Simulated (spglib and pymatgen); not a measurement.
```yaml
crystal:
  lattice:
    - [5.65884, 0.00000, 0.00000]
    - [2.09296, 5.26012, 0.00000]
    - [2.74848, 0.30771, 8.11022]
  atoms:
    - { symbol: Na, position: [0.94610, 0.24340, 0.60120] }
    - { symbol: Na, position: [0.05390, 0.75660, 0.39880] }
    - { symbol: Na, position: [0.52120, 0.26510, 0.43280] }
    - { symbol: Na, position: [0.47880, 0.73490, 0.56720] }
    - { symbol: Na, position: [0.60720, 0.73150, 0.18150] }
    - { symbol: Na, position: [0.39280, 0.26850, 0.81850] }
    - { symbol: Na, position: [0.24140, 0.75440, 0.98800] }
    - { symbol: Na, position: [0.75860, 0.24560, 0.01200] }
    - { symbol: Cr, position: [0.84330, 0.72070, 0.75690] }
    - { symbol: Cr, position: [0.15670, 0.27930, 0.24310] }
    - { symbol: O, position: [0.85060, 0.84640, 0.93050] }
    - { symbol: O, position: [0.14940, 0.15360, 0.06950] }
    - { symbol: O, position: [0.70410, 0.97360, 0.62330] }
    - { symbol: O, position: [0.29590, 0.02640, 0.37670] }
    - { symbol: O, position: [0.36340, 0.47100, 0.19670] }
    - { symbol: O, position: [0.63660, 0.52900, 0.80330] }
    - { symbol: O, position: [0.16310, 0.52710, 0.63780] }
    - { symbol: O, position: [0.83690, 0.47290, 0.36220] }
```

Problem. Compute the reciprocal basis b1, b2, b3 (a_i·b_j = 2π δ_ij).

Solution. rows in 1/Å:
```
 1.1103  -0.4418  -0.3595
 0.0000   1.1945  -0.0453
 0.0000   0.0000   0.7747
```

Zone volume 1.028 Å⁻³.

Problem. Reduce the Γ-centred 5×4×3 Monkhorst–Pack mesh by symmetry and time reversal: how many points are left?

Solution. 31 of 60.

Coordinates from mp-18884 of the Materials Project (computed, not measured). Analysis: spglib and pymatgen, 0.01 Å.
